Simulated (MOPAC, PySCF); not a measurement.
C2H6Ge, SMILES `[CH3][Ge][CH3]` (lower singlet), neutral singlet in the gas phase. This singlet lies 1.16 eV below the relaxed triplet at the level frozen-core CCSD(T)/cc-pVDZ // B3LYP-D3(BJ)/def2-TZVP (unnamed code).

Cartesian coordinates (Å):
SMILES: [CH3][Ge][CH3]
```xyz
9

C      1.4826    -0.0568    -0.0961
Ge     0.1078    -0.2406     1.3604
C     -1.4775     0.0455     0.1562
H      2.4966     0.0461     0.2889
H      1.4363    -0.9731    -0.6976
H      1.2553     0.7765    -0.7660
H     -1.3753    -0.4963    -0.7876
H     -2.4226    -0.2160     0.6309
H     -1.5030     1.1146    -0.0891
```
Charge 0, spin multiplicity 1.

All levels are single points at this geometry (B3LYP-D3(BJ)/def2-TZVP); Pople sets use spherical d functions. Orbital energies aren't observables, and empty levels follow the basis.

HF/STO-3G in PySCF gives HOMO (eV) = -5.90.

Q: Estimate the HOMO (eV) from each of these levels: B3LYP-D3(BJ)/def2-TZVP in PySCF; B3LYP/6-311+G** (LANL2DZ on Ge) in PySCF; SVWN5/6-31G* in PySCF; HF/3-21G in PySCF; PM7 in MOPAC.

A: 
```json
[
 {"level": "B3LYP-D3(BJ)/def2-TZVP in PySCF", "HOMO (eV)": "-5.91"},
 {"level": "B3LYP/6-311+G** (LANL2DZ on Ge) in PySCF", "HOMO (eV)": "-5.87"},
 {"level": "SVWN5/6-31G* in PySCF", "HOMO (eV)": "-4.96"},
 {"level": "HF/3-21G in PySCF", "HOMO (eV)": "-8.10"},
 {"level": "PM7 in MOPAC", "HOMO (eV)": "-8.22"}
]
```
